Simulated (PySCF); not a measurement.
The scaffold HS-X carries different groups X. Isolated molecules, 0 K electronic values unless said otherwise. One relaxed conformer stands for each flexible species; it need not be the lowest. Strings in code marks are SMILES.

B3LYP has the VWN-RPA correlation part, as in Gaussian. Excitations are Tamm–Dancoff values on a coarser integration grid. The basis has no diffuse functions, so Rydberg states are missing or too high.

A: X = germyl (`[GeH3][SH]`)
B: X = selanyl
C: X = trimethylsilyl
D: X = isocyano (`S[N+]#[C-]`)
E: X = methoxycarbonyl (`C(S)(=O)OC` (C–O–C–S torsion 180°, O–C–S–H torsion 0°))
F: X = amino (`SN`)

**Question.** Put the candidates in order of T1 excitation (TDA), lowest first, for PySCF with B3LYP-D3(BJ)/def2-TZVP.

**Answer.** B (3.37 eV), D (4.21 eV), F (4.52 eV), A (5.01 eV), C (5.39 eV), E (5.44 eV)
